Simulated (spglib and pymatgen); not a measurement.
Simulated powder pattern, Cu Kα1, λ = 1.54056 Å (kinematic, ideal powder, no thermal factors, no anomalous dispersion; the 14 strongest lines at most, above 1 %, up to 2θ = 90°):

```csv
2θ (°),I/Imax (%)
18.19,31
27.77,36
29.66,81
36.30,77
36.50,100
38.35,44
39.09,24
43.63,52
43.66,42
44.03,26
46.26,25
47.47,42
66.43,30
71.52,32
```

**Question.** Which structure gives this pattern?
A) NbSiPt, Pnma (No. 62), a = 6.4792 Å, b = 3.8274 Å, c = 7.3899 Å, α = β = γ = 90.00°
B) Nb4CoSi, P4/mcc (No. 124), a = b = 6.2285 Å, c = 5.0232 Å, α = β = γ = 90.00°
C) NbCrSi, P-62m (No. 189), a = b = 6.6505 Å, c = 3.3223 Å, α = β = 90.00°, γ = 120.00°
D) MnNbSi, P-62m (No. 189), a = b = 6.4862 Å, c = 3.6359 Å, α = β = 90.00°, γ = 120.00°

**Answer.** A, NbSiPt, Pnma (No. 62), a = 6.4792 Å, b = 3.8274 Å, c = 7.3899 Å, α = β = γ = 90.00°

Other candidates: NbCrSi, DFT-relaxed, Materials Project mp-9916; MnNbSi, DFT-relaxed, Materials Project mp-7829; Nb4CoSi, DFT-relaxed, Materials Project mp-10003.

The structure is the DFT-relaxed one (GGA, GGA+U or r2SCAN) of Materials Project entry mp-10469. Worked out with spglib and pymatgen to 0.01 Å.
